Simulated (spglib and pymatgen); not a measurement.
La₂MgIrO₆: a form to analyse

An unreduced description of a crystal follows.

```xyz
20
Lattice="5.0302 -4.5854 4.1342 6.2124 -9.1225 -2.3503 2.4380 4.6727 2.2164" Properties=species:S:1:pos:R:3 pbc="T T T"
Ir     4.7092    -4.6220     2.7705
Ir     7.8154    -9.1833     1.5953
La     2.2382     1.3753     0.9356
La     5.1076    -3.6398    -0.4548
La     7.9310    -5.4686     1.7276
La     4.5880    -1.3612     2.6875
Mg     2.1941    -2.3293     0.7034
Mg     5.3003    -6.8906    -0.4718
O      6.9369    -1.0560     3.2886
O      9.0143    -7.5891     1.1781
O      6.2170    -5.8549     3.3732
O      9.4350   -10.2020     2.2996
O      6.0305    -3.4055     1.7867
O     11.1318   -12.6379     2.1184
O      7.0081    -5.7029    -0.5140
O      8.1336    -9.8895    -0.3004
O      5.6394     1.2836     4.3841
O      8.6338    -3.4918     3.1074
O      9.0544    -6.1047     4.2289
O      4.9050     0.7811     1.5732
```

What is the symmetry of this crystal? Give space group, standard cell and sites.

Monoclinic, point group 2/m, Pearson symbol mP20; the primitive cell holds 20 atoms. Sites, in one of the equivalent choices of origin:

Space group P2₁/c (No. 14); a = 5.598 Å, b = 5.718 Å, c = 9.729 Å, α = 90.00°, β = 125.06°, γ = 90.00°

```json
[
 {"atom": "La", "site": "4e", "symmetry": "1", "x": "0.2617", "y": "0.0486", "z": "0.2508"},
 {"atom": "Mg", "site": "2b", "symmetry": "-1", "x": "0.5000", "y": "0.5000", "z": "0.5000"},
 {"atom": "Ir", "site": "2c", "symmetry": "-1", "x": "0.0000", "y": "0.0000", "z": "0.5000"},
 {"atom": "O", "site": "4e", "symmetry": "1", "x": "0.1609", "y": "0.4771", "z": "0.2481"},
 {"atom": "O", "site": "4e", "symmetry": "1", "x": "0.3388", "y": "0.2943", "z": "0.0470"},
 {"atom": "O", "site": "4e", "symmetry": "1", "x": "0.2493", "y": "0.7890", "z": "0.0472"}
]
```

The structure is the DFT-relaxed one (GGA, GGA+U or r2SCAN) of Materials Project entry mp-6732. Analysis: spglib and pymatgen, 0.01 Å.
